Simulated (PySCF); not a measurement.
Gas-phase reaction: 2 SiF3OH = SiF4 + SiF2(OH)2

Method: PySCF energies (xtb for GFN2) plus ideal-gas RRHO corrections (1 bar). † marks an energy on the PBE0/def2-TZVP geometry and frequencies; other levels use their own. CCSD(T) freezes the core. 6-31G* has spherical d functions here. All species are closed-shell singlets. SiF3OH, SiF2(OH)2: computed as isolated molecules; such fragments, hydroxides, amides, oligomers or adducts are transient or little studied in the gas. CCSD(T) isn't extrapolated to the basis-set limit.

| level | ΔH°(298 K), kJ |
|---|---|
| CCSD(T)/def2-SVP† | (withheld) |
| GFN2-xTB | 9 |
| HF/6-31G* | 3 |
| HF/def2-TZVP† | (withheld) |
| M06-2X/def2-TZVP† | 4 |
| PBE/def2-TZVP† | (withheld) |
| PBE0/def2-QZVP† | (withheld) |
| PBE0/def2-SVP† | 5 |
| PBE0/def2-TZVP | 4 |
| r2SCAN/def2-TZVP† | 4 |
| LDA/def2-TZVP† | 4 |

### Question
What belongs in the gaps?

### Answer

- CCSD(T)/def2-SVP†, ΔH°(298 K), kJ: 4
- HF/def2-TZVP†, ΔH°(298 K), kJ: 4
- PBE/def2-TZVP†, ΔH°(298 K), kJ: 3
- PBE0/def2-QZVP†, ΔH°(298 K), kJ: 4
